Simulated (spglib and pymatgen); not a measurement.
**Ba(GaH)$_{2}$ in P-3m1**

Space group P-3m1 (No. 164); a = b = 4.5262 Å, c = 4.9803 Å, α = β = 90.00°, γ = 120.00°

| atom | site | symmetry | x | y | z |
|---|---|---|---|---|---|
| Ba | 1a | -3m. | 0.0000 | 0.0000 | 0.0000 |
| Ga | 2d | 3m. | 0.3333 | 0.6667 | 0.4688 |
| H | 2d | 3m. | 0.3333 | 0.6667 | 0.1329 |

The cell is strained by +2 % along [100]; perpendicular directions and fractional coordinates are kept.

**Question.** Which space group has the crystal after this change?

**Answer.** Monoclinic, point group 2/m (order 4, from 12), Pearson symbol mS10. Sites in one of the equivalent settings:

Space group C2/m (No. 12); a = 7.8396 Å, b = 4.6167 Å, c = 4.9803 Å, α = β = γ = 90.00°

| atom | site | symmetry | x | y | z |
|---|---|---|---|---|---|
| Ba | 2a | 2/m | 0.0000 | 0.0000 | 0.0000 |
| Ga | 4i | m | 0.3333 | 0.0000 | 0.4688 |
| H | 4i | m | 0.3333 | 0.0000 | 0.1329 |

Structure: Materials Project mp-1206799, relaxed with DFT. Analysis: spglib and pymatgen, 0.01 Å.
